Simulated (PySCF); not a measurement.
Gas-phase reaction: 2 Al + 4 HCl → 2 AlH2Cl + Cl2

Energies from PySCF, thermal terms from the rigid-rotor harmonic-oscillator model, ideal gas at 1 bar. † marks an energy on the PBE0/def2-TZVP geometry and frequencies; other levels use their own. MP2 freezes the core. 6-31G* has spherical d functions here. Open shells (unrestricted): Al (multiplicity 2, electronic degeneracy 6); the rest are closed-shell singlets. Spin-orbit splitting is ignored; it lowers the true energy and changes the entropy of Al. B3LYP is the form with VWN-RPA correlation. AlH2Cl: computed as isolated molecules; such fragments, hydroxides, amides, oligomers or adducts are transient or little studied in the gas. MP2 isn't extrapolated to the basis-set limit; its ΔH°(298 K) is -509.1 kJ in def2-SVP and -529.7 kJ in def2-TZVPP. The harmonic model lacks anharmonicity and excited electronic states, which grow with temperature; levels with a mode under 35 cm⁻¹ are left out.

ΔH° and ΔS° at 298 K: B3LYP/6-31G* -533 kJ, -347 J/K; BLYP/def2-TZVP† -506 kJ, -347 J/K; HF/6-31G* -460 kJ, -349 J/K; MP2/def2-SVP† -509 kJ, -347 J/K; MP2/def2-TZVPP† -530 kJ, -347 J/K.

### Question
With the heat capacities included, give log10 K (1 bar) at 800, 1000, 1600, 2000, 2500 K from B3LYP/6-31G*, BLYP/def2-TZVP†, HF/6-31G*, MP2/def2-SVP†, MP2/def2-TZVPP†.

### Answer
```tsv
T (K)	B3LYP/6-31G*	BLYP/def2-TZVP†	HF/6-31G*	MP2/def2-SVP†	MP2/def2-TZVPP†
800	16.6	14.7	11.6	14.9	16.3
1000	9.6	8.2	5.6	8.3	9.4
1600	-0.7	-1.6	-3.2	-1.5	-0.8
2000	-4.0	-4.8	-6.1	-4.7	-4.2
2500	-6.7	-7.3	-8.4	-7.2	-6.8
```
